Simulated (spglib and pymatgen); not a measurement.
```
Pr2MnNiO6
1.0
    5.47520     0.00000     0.00000
    0.00000     5.58824     0.00000
   -5.47694     0.00000     7.78173
Pr Mn Ni O
4 2 2 12
Direct
  0.73884   0.54987   0.74953
  0.26116   0.45013   0.25047
  0.26116   0.04987   0.75047
  0.73884   0.95013   0.24953
  0.00000   0.00000   0.00000
  0.00000   0.50000   0.50000
  0.50000   0.00000   0.50000
  0.50000   0.50000   0.00000
  0.83730   0.98229   0.75777
  0.16270   0.01771   0.24223
  0.16270   0.48229   0.74223
  0.83730   0.51771   0.25777
  0.75653   0.28290   0.95674
  0.24347   0.71710   0.04326
  0.24347   0.78290   0.54326
  0.75653   0.21710   0.45674
  0.67542   0.79844   0.95826
  0.32458   0.20156   0.04174
  0.32458   0.29844   0.54174
  0.67542   0.70156   0.45826
```

**Question.** Give the reciprocal lattice vectors (with 2π) and the volume of the Brillouin zone.

**Answer.** rows in 1/Å:
```
1.1476  0.0000  0.8077
0.0000  1.1244  0.0000
0.0000  0.0000  0.8074
```

Zone volume 1.042 Å⁻³.

**Question.** Reduce the Γ-centred 8×6×6 Monkhorst–Pack mesh by symmetry and time reversal: how many points are left?

**Answer.** 104 of 288.

Structure: Materials Project mp-1209751, relaxed with DFT. Analysis: spglib and pymatgen, 0.01 Å.
